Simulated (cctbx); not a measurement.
# Solving a structure by charge flipping

Cell a = 6.6340 Å, b = 6.6340 Å, c = 4.7190 Å, α = 90.00°, β = 90.00°, γ = 120.00°; space group P6_3/mmc (no. 194); content Gd2 Ag6.

Simulated single-crystal data (cctbx): synchrotron X-rays, λ = 0.7749 Å, to d = 0.84 Å, 50 % of the full sphere, strongest reflection 20000 counts, noise from counting, a 1.5 % proportional error and a noise floor of 8 counts (s.d.); no absorption.

Charge flipping in P1 on plain amplitudes to 0.84 Å, δ = 1.1 σ, 30 % of the reflections treated as weak, 400 cycles:

```text
cycle      R  skewness
    0  0.564     0.43
   33  0.370     3.16
   66  0.382     3.11
   99  0.361     3.15
  132  0.365     3.18
  165  0.362     3.12
  198  0.344     2.98
  231  0.362     3.07
  264  0.374     3.22
  297  0.381     3.05
  330  0.367     3.21
  363  0.364     3.02
  396  0.361     3.13
origin shift          correlation  skewness
 0.385  0.281  0.470      0.969      5.09
 0.885  0.781  0.470      0.970      5.42
 0.385  0.781  0.470      0.969      5.50
 0.210  0.941 -0.023      0.882      3.78
taken: symmetry correlation 0.969, skewness 5.50
peak      x       y       z  mult  height/sigma
Q1    0.1694  0.3387  0.2500    6     12.7
Q2    0.3333  0.6667  0.7500    2      6.2
Q3    0.2746  0.5493  0.2500    6      1.3
Q4    0.0000  0.0000  0.2500    2      1.2
Q5    0.2211  0.4422  0.6453   12      1.1
Q6    0.2064  0.6032  0.5319   12      1.0
Q7    0.1331  0.5665  0.2500    6      1.0
```

The origin is taken among those within 0.04 of the best correlation, by the skewness of the map.

Run time: 0.45 s on 1 thread of Arm Neoverse V2 (shared host), peak memory 0.07 GiB.

**Question.** Which peaks are atoms, and which elements?

Heights follow Z only loosely here, so the multiplicities, which must add up to the content, decide. First model: Q1 = Ag1 (6 in the cell, height 12.7) and Q2 = Gd1 (2 in the cell, height 6.2). Against the true structure, Q1 is Ag and Q2 is Gd; the other peaks are not atoms.

Least squares on F², isotropic:

```text
Rint 0.019, 76 unique reflections to 0.85 A
cycle     R1     wR2    GooF  max shift (A)
   1  0.2822  0.5287  36.693   0.19435
   3  0.0086  0.0178   1.234   0.00000
final R1 0.0086 wR2 0.0178 GooF 1.234  parameters 3  data/parameter 25.3
atom        x        y        z      Ueq    occ   su(xyz)  su(Uiso or U11)
Ag1    0.15300  0.30601  0.25000   0.0025  1.000  0.00007  0.0001
Gd1    0.33333  0.66667  0.75000   0.0027  1.000  0.00000  0.0002
difference map: max 1.04 min -0.93 rms 0.20
Q1    0.0000  0.0000  0.2500    2    1.04  1.76 A from Ag1
Q2    0.1299  0.5650  0.7500    6    0.93  1.17 A from Gd1
Q3    0.0548  0.2868  0.2500   12    0.68  0.60 A from Ag1
Q4    0.1717  0.5859  0.2500    6    0.65  1.80 A from Ag1
Q5    0.3333  0.6667  0.6264    4    0.65  0.58 A from Gd1
```

Anisotropic refinement:

```text
Rint 0.019, 76 unique reflections to 0.85 A
cycle     R1     wR2    GooF  max shift (A)
   1  0.0089  0.0191   1.355   0.00024
   2  0.0064  0.0131   0.931   0.00000
final R1 0.0064 wR2 0.0131 GooF 0.931  parameters 6  data/parameter 12.7
atom        x        y        z      Ueq    occ   su(xyz)  su(Uiso or U11)
Ag1    0.15303  0.30605  0.25000   0.0026  1.000  0.00005  0.0001
Gd1    0.33333  0.66667  0.75000   0.0028  1.000  0.00000  0.0001
difference map: max 1.14 min -0.68 rms 0.17
Q1    0.0000  0.0000  0.2500    2    1.14  1.76 A from Ag1
Q2    0.1291  0.5645  0.7500    6    0.87  1.17 A from Gd1
Q3    0.1753  0.5876  0.2500    6    0.62  1.80 A from Ag1
Q4    0.0458  0.2707  0.2500   12    0.59  0.63 A from Ag1
Q5    0.1716  0.3432  0.7500    6    0.37  1.86 A from Gd1
Q6    0.1525  0.3050  0.2500    6    0.28  0.01 A from Ag1
```

**Reading.** The refinement ends at R1 = 0.0064, wR2 = 0.0131, GooF = 0.93, with difference density between -0.68 and 1.14 e/Å³. Every site matches the true model in element, within 0.001 Å r.m.s., up to an allowed shift of origin.

True model:

```csv
atom,mult.,x,y,z,Ueq (Å²)
Gd1,2,1/3,2/3,3/4,0.0028
Ag1,6,0.8470,0.1530,3/4,0.0027
```

The model was made for the exercise: a known structure type with other elements put in, its volume estimated, not relaxed; displacement parameters are assumed.

[Middle refinement cycles are left out of these outputs.]

[Logs are printed without paths, hosts, clocks, repeated set-up lines and the standing remarks that a program may print on its own settings, such as how far it seeks lower states.]
